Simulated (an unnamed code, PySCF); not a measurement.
Ways to break one bond of F[Si](Br)(Br)Br:

A. F[Si](Br)(Br)Br → F[Si](Br)Br + Br atom
B. F[Si](Br)(Br)Br [tribromo(fluoro)silane] -> Br[Si](Br)Br + F atom

Quantity: bond dissociation energy (enthalpy at 298 K, with B3LYP-D3(BJ) rigid-rotor harmonic-oscillator terms), kcal/mol. Structures are relaxed separately at B3LYP-D3(BJ)/def2-TZVP in the unnamed code. Frequencies are from the unnamed code or PySCF. Correlated levels leave the core frozen unless marked. UHF or UKS for open shells. No spin-orbit coupling. Frozen are the shells of the preceding noble gas and the d and f shells that filled before the atom's block. No relativistic terms. Basis-set limits of correlation are two-point, X^-3; Hartree-Fock from the larger set. [CCSD(T)-MP2]/basis is that difference in the basis named.

```csv
,HF/STO-3G (unnamed code),PBE-D3(BJ)/def2-TZVPD (unnamed code + dftd3),CCSD/def2-SVP (unnamed code),"RI-MP2/CBS(def2-TZVPP,def2-QZVPP)+[CCSD(T)-MP2]/def2-TZVPP (unnamed code)"
A,76.2,92.3,85.4,___
B,69.7,145.2,136.0,___
```

Question: Complete the blanks.

Answer: 
- A, RI-MP2/CBS(def2-TZVPP,def2-QZVPP)+[CCSD(T)-MP2]/def2-TZVPP (unnamed code): 96.5
- B, RI-MP2/CBS(def2-TZVPP,def2-QZVPP)+[CCSD(T)-MP2]/def2-TZVPP (unnamed code): 151.7
